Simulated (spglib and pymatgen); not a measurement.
ZrBr2: trigonal, a = 13.6628 Å, b = 13.6628 Å, c = 9.4990 Å, α = 90.00°, β = 90.00°, γ = 120.00°.

Give the spacings of the planes (1 3 -1) and (-2 3 3) and the angle between them.

d(1 3 -1) = 3.102 Å, d(-2 3 3) = 2.584 Å, angle between normals 87.2°; both lie in the zone [12 -1 9].

Give the spacings of the planes (031) and (-1 2 2) and the angle between them.

d(031) = 3.643 Å, d(-1 2 2) = 3.900 Å, angle between normals 39.5°; both lie in the zone [4 -1 3].

Give the spacings of the planes (203) and (320) and the angle between them.

d(203) = 2.792 Å, d(320) = 2.715 Å, angle between normals 64.3°; both lie in the zone [-6 9 4].

The structure is the DFT-relaxed one (GGA, GGA+U or r2SCAN) of Materials Project entry mp-28495. (spglib and pymatgen; tolerance 0.01 Å.)
